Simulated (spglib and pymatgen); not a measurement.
## WI$_{3}$O: a form to analyse

A powder of WI$_{3}$O is tetragonal.

Simulated powder pattern, Cu Kα, λ = 1.54184 Å (kinematic, ideal powder, no thermal factors, no anomalous dispersion; the 18 strongest lines at most, above 1 %, up to 2θ = 90°):

```tsv
2θ (°)	I/Imax (%)
8.94	100
14.16	54
23.87	97
24.72	27
25.47	56
26.27	21
32.65	51
35.19	16
38.62	14
39.77	86
45.88	32
46.99	15
47.82	34
54.20	14
56.64	15
58.39	19
67.77	20
80.73	21
```

Task: What lattice and cell parameters give these lines?

Result: Centring P, a = b = 13.987 Å, c = 3.868 Å, α = β = γ = 90.00°. Lines: 8.94° (110), 14.16° (210), 23.87° (101), 24.72° (111), 25.47° (400), 26.27° (410), 32.65° (510), 35.19° (411), 38.62° (600), 39.77° (501)+(431), 45.88° (550)+(710), 46.99° (002), 47.82° (541), 54.20° (402), 56.64° (651), 58.39° (512), 67.77° (552)+(712), 80.73° (10 5 1)+(11 2 1). The structure behind the pattern has space group P4₂/mnm (No. 136); the lines alone need not fix it.

Coordinates from mp-28573 of the Materials Project (computed, not measured). Analysis: spglib and pymatgen, 0.01 Å.
